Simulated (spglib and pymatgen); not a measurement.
Gd(BRh)4: one structure

Data:

```
CELL_PARAMETERS angstrom
      5.35048     0.00000     0.00000
      0.00000     5.35048     0.00000
      0.00000     0.00000     7.48292
ATOMIC_POSITIONS crystal
  Gd 0.00000 0.00000 0.00000
  Gd 0.50000 0.50000 0.50000
  B  0.83114 0.50000 0.15165
  B  0.00000 0.33114 0.65165
  B  0.16886 0.50000 0.15165
  B  0.00000 0.66886 0.65165
  B  0.33114 0.00000 0.34835
  B  0.50000 0.16886 0.84835
  B  0.66886 0.00000 0.34835
  B  0.50000 0.83114 0.84835
  Rh 0.25120 0.50000 0.85610
  Rh 0.00000 0.75120 0.35610
  Rh 0.74880 0.50000 0.85610
  Rh 0.00000 0.24880 0.35610
  Rh 0.75120 0.00000 0.64390
  Rh 0.50000 0.74880 0.14390
  Rh 0.24880 0.00000 0.64390
  Rh 0.50000 0.25120 0.14390
```

**Question.** What is the symmetry of this crystal? Give space group, standard cell and sites.

**Answer.** Tetragonal, point group 4/mmm, Pearson symbol tP18; the primitive cell holds 18 atoms. Sites, in one of the equivalent choices of origin:

Space group P4₂/nmc, origin choice 1 (No. 137); a = b = 5.3505 Å, c = 7.4829 Å, α = β = γ = 90.00°

```tsv
atom	site	symmetry	x	y	z
Gd	2a	-4m2	0.0000	0.0000	0.0000
B	8g	.m.	0.3311	0.0000	0.3484
Rh	8g	.m.	0.0000	0.2488	0.3561
```

Coordinates from mp-1106078 of the Materials Project (computed, not measured). (spglib and pymatgen; tolerance 0.01 Å.)
